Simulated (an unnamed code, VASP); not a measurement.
**TaTe in two plane-wave programs**

Wanted: the spread between two codes on one cell, functional and k mesh. The cell is generated by rule, not measured, and may not be a known phase. The cell is taken from a series of runs on this material, whose earlier steps may have relaxed, scaled, displaced or heated it; both programs get it as it stands.

Main program and level: unnamed code; plane waves, with VASP 6.6.1 beside it; RPBE.

The structure was built from a prototype and need not be the compound's stable phase.

**1. Set-up**

Symmetry: Fm-3m, No. 225, cubic system. Conventional cell: a = 5.735 Å, b = 5.735 Å, c = 5.735 Å, α = 90.00°, β = 90.00°, γ = 90.00°. Ta has 6 Te at 2.87 Å nearest. Nearest to Te lie 6 Ta at 2.87 Å. Farther neighbours and most contacts between anions are not listed.

**2. VASP: zone-centre phonons, RPBE**

Second derivatives magnify differences that forces hide, and they need a tight electronic threshold.

Lines of VASP's logs that name or quote its potential files are left out.

INCAR

```
SYSTEM = TaTe
PREC = Accurate
ENCUT = 500
EDIFF = 1E-08
NELM = 120
ISMEAR = 1
SIGMA = 0.2
LREAL = .FALSE.
ALGO = Normal
GGA = RP
NBANDS = 14
LASPH = .TRUE.
LORBIT = 11
LWAVE = .FALSE.
LCHARG = .FALSE.
ISIF = 2
IBRION = 8
GGA_COMPAT = .FALSE.
KPAR = 2
```

POSCAR

```
TaTe
1.0
    0.0000000000      2.8675016180      2.8675016180
    2.8675016180      0.0000000000      2.8675016180
    2.8675016180      2.8675016180      0.0000000000
Ta Te
1 1
Direct
    0.0000000000      0.0000000000      0.0000000000
    0.5000000000      0.5000000000      0.5000000000
```

KPOINTS

```
Automatic mesh
0
Gamma
16 16 16
0 0 0
```

The projector-augmented-wave data sets are Ta_pv and Te (PBE family, release 64).

The run is started by

```bash
$ mpirun -np 2 vasp_std
```

Numbers of over 12 decimals in the logs are rounded to 6 here.

Output:

```text
[banner, memory and clock lines left out]
running    2 mpi-ranks, on    1 nodes
 distrk:  each k-point on    1 cores,    2 groups
 distr:  one band on    1 cores,    1 groups

 POSCAR found type information on POSCAR TaTe
 POSCAR found :  2 types and       2 ions
|                                                                             |
|               ----> ADVICE to this user running VASP <----                  |
|                                                                             |
|     You enforced a specific xc type in the INCAR file but a different       |
|     [... a line on the potential file left out ...]
|     I HOPE YOU KNOW WHAT YOU ARE DOING!                                     |
|                                                                             |

 LDA part: xc-table for (Slater+PW92), standard interpolation
 POSCAR, INCAR and KPOINTS ok, starting setup
 FFT: planning ... GRIDC
 FFT: planning ... GRID_SOFT
 FFT: planning ... GRID
 WAVECAR not read
 entering main loop
       N       E                     dE             d eps       ncg     rms          rms(c)
DAV:   1     0.950643272774E+02    0.95064E+02   -0.80872E+03  4060   0.103E+03
DAV:   2    -0.978146445786E+01   -0.10485E+03   -0.10111E+03  5200   0.256E+02
DAV:   3    -0.129144902692E+02   -0.31330E+01   -0.30486E+01  5008   0.408E+01
DAV:   4    -0.129536543819E+02   -0.39164E-01   -0.39094E-01  5072   0.495E+00
DAV:   5    -0.129543690054E+02   -0.71462E-03   -0.71455E-03  5270   0.640E-01    0.103E+01
DAV:   6    -0.124645717096E+02    0.48980E+00   -0.13866E+00  4702   0.838E+00    0.475E+00
DAV:   7    -0.124508433798E+02    0.13728E-01   -0.74566E-02  5068   0.191E+00    0.212E+00
DAV:   8    -0.124480259454E+02    0.28174E-02   -0.10207E-02  4510   0.594E-01    0.181E-01
DAV:   9    -0.124480640282E+02   -0.38083E-04   -0.46907E-04  5392   0.146E-01    0.104E-01
DAV:  10    -0.124480966682E+02   -0.32640E-04   -0.12131E-04  4708   0.892E-02    0.159E-02
DAV:  11    -0.124480966128E+02    0.55435E-07   -0.36529E-06  5146   0.155E-02    0.103E-02
DAV:  12    -0.124480947129E+02    0.18999E-05   -0.55194E-07  4912   0.641E-03    0.809E-04
DAV:  13    -0.124480947646E+02   -0.51765E-07   -0.13310E-08  4226   0.112E-03    0.474E-04
DAV:  14    -0.124480947577E+02    0.69572E-08   -0.35455E-09  3068   0.470E-04
   1 F= -.12448095E+02 E0= -.12448118E+02  d E =0.692468E-04
 Linear response reoptimize wavefunctions to high precision
DAV:   1    -0.124480947543E+02    0.33376E-08   -0.34761E-10  3362   0.152E-04
DAV:   2    -0.124480947543E+02   -0.11369E-11   -0.55794E-11  2510   0.655E-05
 Linear response DOF=           2
 Linear response progress:
  Degree of freedom:   1/  2
       N       E                     dE             d eps       ncg     rms          rms(c)
RMM:   1    -0.141509715283E+00   -0.14151E+00    0.14993E+01 10132   0.292E+01
RMM:   2    -0.176102176759E+00   -0.34592E-01   -0.40488E-02 15138   0.173E+00    0.828E-02
RMM:   3    -0.176063670773E+00    0.38506E-04   -0.22516E-03 17967   0.237E-01    0.479E-02
RMM:   4    -0.175857006044E+00    0.20666E-03   -0.19635E-04 18742   0.853E-02    0.149E-02
RMM:   5    -0.175753945523E+00    0.10306E-03   -0.24395E-05 19243   0.227E-02    0.531E-03
RMM:   6    -0.175688531237E+00    0.65414E-04   -0.45289E-06 18562   0.893E-03    0.853E-04
RMM:   7    -0.175678325413E+00    0.10206E-04   -0.12469E-06 19810   0.277E-03    0.247E-04
RMM:   8    -0.175677191165E+00    0.11342E-05   -0.10011E-06 19180   0.118E-03    0.101E-04
RMM:   9    -0.175677497022E+00   -0.30586E-06   -0.42202E-07 20074   0.532E-04    0.118E-04
RMM:  10    -0.175677462478E+00    0.34544E-07   -0.25688E-07 20516   0.292E-04    0.159E-04
RMM:  11    -0.175677785616E+00   -0.32314E-06   -0.18357E-07 18494   0.190E-04    0.948E-05
RMM:  12    -0.175677833522E+00   -0.47906E-07   -0.11812E-07 19340   0.118E-04    0.898E-05
RMM:  13    -0.175677853130E+00   -0.19608E-07   -0.43552E-08 19241   0.785E-05    0.850E-05
RMM:  14    -0.175677876038E+00   -0.22908E-07   -0.51079E-08 17914   0.561E-05    0.747E-05
RMM:  15    -0.175677908068E+00   -0.32030E-07   -0.24360E-08 18614   0.433E-05    0.588E-05
RMM:  16    -0.175677952173E+00   -0.44105E-07   -0.28399E-08 18535   0.366E-05    0.335E-05
RMM:  17    -0.175677979910E+00   -0.27737E-07   -0.12789E-08 18946   0.291E-05    0.180E-05
RMM:  18    -0.175677984525E+00   -0.46146E-08   -0.22345E-08 13315   0.230E-05    0.172E-05
 first order change of Fermi-energy   0.21392E-03
 force on displaced ion       1 direction 1 :  -2.607   0.000   0.000
 Linear response progress:
  Degree of freedom:   2/  2
       N       E                     dE             d eps       ncg     rms          rms(c)
RMM:   1    -0.430646907481E-01   -0.43065E-01    0.66117E-02 22632   0.115E+00
RMM:   2    -0.440412639453E-01   -0.97657E-03   -0.17831E-03 17398   0.239E-01    0.858E-02
RMM:   3    -0.442071607871E-01   -0.16590E-03   -0.24512E-04 16243   0.943E-02    0.508E-02
RMM:   4    -0.445204813075E-01   -0.31332E-03   -0.10022E-04 16707   0.610E-02    0.147E-02
RMM:   5    -0.445852927893E-01   -0.64811E-04   -0.73391E-06 16372   0.216E-02    0.226E-03
RMM:   6    -0.445900448196E-01   -0.47520E-05   -0.56224E-07 18153   0.527E-03    0.128E-03
RMM:   7    -0.445883021366E-01    0.17427E-05   -0.49346E-08 16210   0.155E-03    0.270E-04
RMM:   8    -0.445893806335E-01   -0.10785E-05   -0.17771E-08 17044   0.674E-04    0.779E-05
RMM:   9    -0.445895357698E-01   -0.15514E-06    0.43582E-09 17100   0.216E-04    0.361E-05
RMM:  10    -0.445894369795E-01    0.98790E-07    0.42063E-09 18961   0.678E-05    0.180E-05
RMM:  11    -0.445894156074E-01    0.21372E-07   -0.17321E-08 17314   0.210E-05    0.248E-06
RMM:  12    -0.445894242023E-01   -0.85949E-08   -0.10242E-08 17811   0.126E-05    0.209E-06
 first order change of Fermi-energy   0.61865E-03
 force on displaced ion       2 direction 1 :  -2.610   0.000   0.000
 Linear response finished
```

OUTCAR, selected parts (step 2):

```text
ion  position               nearest neighbor table
   1  0.000  0.000  0.000-   2 2.87   2 2.87   2 2.87   2 2.87   2 2.87   2 2.87
   2  0.500  0.500  0.500-   1 2.87   1 2.87   1 2.87   1 2.87   1 2.87   1 2.87

  LATTYP: Found a face centered cubic cell.
 ALAT       =     5.7350032360

 Subroutine GETGRP returns: Found 48 space group operations
 (whereof 48 operations were pure point group operations)

The static configuration has the point symmetry O_h .

 Found    145 irreducible k-points:

   k-points           NKPTS =    145   k-points in BZ     NKDIM =    145   number of bands    NBANDS=     14

   dimension x,y,z NGX =    30 NGY =   30 NGZ =   30
   dimension x,y,z NGXF=    60 NGYF=   60 NGZF=   60

   ENCUT  =  500.0 eV  36.75 Ry    6.06 a.u.   7.39  7.39  7.39*2*pi/ulx,y,z

   NELECT =      17.0000    total number of electrons

 k-points in reciprocal lattice and weights: Automatic mesh
   0.00000000  0.00000000  0.00000000       0.000
   0.06250000  0.00000000  0.00000000       0.002
   0.12500000  0.00000000  0.00000000       0.002
   0.18750000  0.00000000  0.00000000       0.002
   0.25000000  0.00000000  0.00000000       0.002
   0.31250000  0.00000000  0.00000000       0.002
   0.37500000  0.00000000  0.00000000       0.002
   0.43750000  0.00000000  0.00000000       0.002
   0.50000000  0.00000000  0.00000000       0.001
[...]
-0.31250000  0.50000000  0.18750000       0.003
  -0.25000000  0.50000000  0.25000000       0.001

 average (electrostatic) potential at core
       1 -35.8828       2 -87.6981

  Total       -0.0063006     -0.0063006     -0.0063006      0.0000000      0.0000000     -0.0000000
  in kB       -0.2140677     -0.2140677     -0.2140677      0.0000000      0.0000000     -0.0000000
  external PRESSURE =      -0.2140677 kB  Pullay stress =       0.0000000 kB

  energy-cutoff  :      500.00
  volume of cell :       47.16
      direct lattice vectors                 reciprocal lattice vectors
     0.000000000  2.867501618  2.867501618    -0.174367818  0.174367818  0.174367818
     2.867501618  0.000000000  2.867501618     0.174367818 -0.174367818  0.174367818
     2.867501618  2.867501618  0.000000000     0.174367818  0.174367818 -0.174367818

 POSITION                                       TOTAL-FORCE (eV/Angst)
 -----------------------------------------------------------------------------------
      0.00000      0.00000      0.00000         0.000000      0.000000     -0.000000
      2.86750      2.86750      2.86750        -0.000000     -0.000000      0.000000
 -----------------------------------------------------------------------------------
    total drift:                               -0.000000      0.000000      0.000000

 Eigenvectors and eigenvalues of the dynamical matrix
 ----------------------------------------------------

   1 f  =    2.919017 THz    18.340725 2PiTHz   97.367929 cm-1    12.072079 meV
             X         Y         Z           dx          dy          dz
      0.000000  0.000000  0.000000    -0.642810    0.000000    0.000000
      2.867502  2.867502  2.867502     0.766026   -0.000000    0.000000

   2 f  =    2.919017 THz    18.340725 2PiTHz   97.367929 cm-1    12.072079 meV
             X         Y         Z           dx          dy          dz
      0.000000  0.000000  0.000000     0.000000    0.642810   -0.000000
      2.867502  2.867502  2.867502    -0.000000   -0.766026    0.000000

   3 f  =    2.919017 THz    18.340725 2PiTHz   97.367929 cm-1    12.072079 meV
             X         Y         Z           dx          dy          dz
      0.000000  0.000000  0.000000     0.000000    0.000000   -0.642810
      2.867502  2.867502  2.867502     0.000000    0.000000    0.766026

   4 f/i=    0.001024 THz     0.006432 2PiTHz    0.034145 cm-1     0.004233 meV
             X         Y         Z           dx          dy          dz
      0.000000  0.000000  0.000000    -0.176333   -0.627673    0.402156
      2.867502  2.867502  2.867502    -0.147969   -0.526711    0.337469

   5 f/i=    0.001024 THz     0.006432 2PiTHz    0.034145 cm-1     0.004233 meV
             X         Y         Z           dx          dy          dz
      0.000000  0.000000  0.000000     0.733087   -0.071045    0.210551
      2.867502  2.867502  2.867502     0.615169   -0.059617    0.176683

   6 f/i=    0.001024 THz     0.006432 2PiTHz    0.034145 cm-1     0.004233 meV
             X         Y         Z           dx          dy          dz
      0.000000  0.000000  0.000000     0.135225   -0.433330   -0.617037
      2.867502  2.867502  2.867502     0.113474   -0.363629   -0.517786

 ELASTIC MODULI CONTR FROM IONIC RELAXATION (kBar)
 Direction    XX          YY          ZZ          XY          YZ          ZX
 --------------------------------------------------------------------------------
 XX           0.0000      0.0000      0.0000      0.0000      0.0000      0.0000
 YY           0.0000      0.0000      0.0000      0.0000      0.0000      0.0000
 ZZ           0.0000      0.0000      0.0000      0.0000      0.0000      0.0000
 XY           0.0000      0.0000      0.0000      0.0000      0.0000      0.0000
 YZ           0.0000      0.0000      0.0000      0.0000      0.0000      0.0000
 ZX           0.0000      0.0000      0.0000      0.0000      0.0000      0.0000
 --------------------------------------------------------------------------------
```

(Part 1 of 2 ends here.)

[Lines on the potential files, build, host, timing and source positions are cut from VASP's logs without a mark.]

[Logs are printed without paths, hosts, clocks, repeated set-up lines and the standing remarks that a program may print on its own settings, such as how far it seeks lower states.]

[Hosts, paths, dates, database ids (printed as entryN), source tags and the programs' standing remarks are cut or masked in the printed files.]

[VASP runs that did not converge can be left out without a line of their own.]
